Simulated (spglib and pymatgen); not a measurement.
K2TiCl6 structure problem

Space group Fm-3m (No. 225); a = b = c = 9.8090 Å, α = β = γ = 90.00°

```
atom  site  symmetry       x       y       z
----  ----  --------  ------  ------  ------
K       8c      -43m  0.2500  0.2500  0.2500
Ti      4a      m-3m  0.0000  0.0000  0.0000
Cl     24e      4m.m  0.0000  0.0000  0.2392
```

Q: List the spots of the zero-order Laue zone for the beam along [111].

A: one of each Friedel pair, out to 0.58 1/Å (kinematic intensities, thin crystal, no double diffraction; above 0.5 % of the strongest):

| hkl | g (1/Å) | d (Å) | I (%) |
|---|---|---|---|
| 2 0 -2 | 0.288 | 3.468 | 9.3 |
| 2 -2 0 | 0.288 | 3.468 | 9.3 |
| 0 2 -2 | 0.288 | 3.468 | 9.3 |
| 4 -2 -2 | 0.499 | 2.002 | 2.5 |
| 2 2 -4 | 0.499 | 2.002 | 2.5 |
| 2 -4 2 | 0.499 | 2.002 | 2.5 |
| 4 0 -4 | 0.577 | 1.734 | 100 |
| 4 -4 0 | 0.577 | 1.734 | 100 |
| 0 4 -4 | 0.577 | 1.734 | 100 |

Structure: Materials Project mp-27839, relaxed with DFT. Worked out with spglib and pymatgen to 0.01 Å.
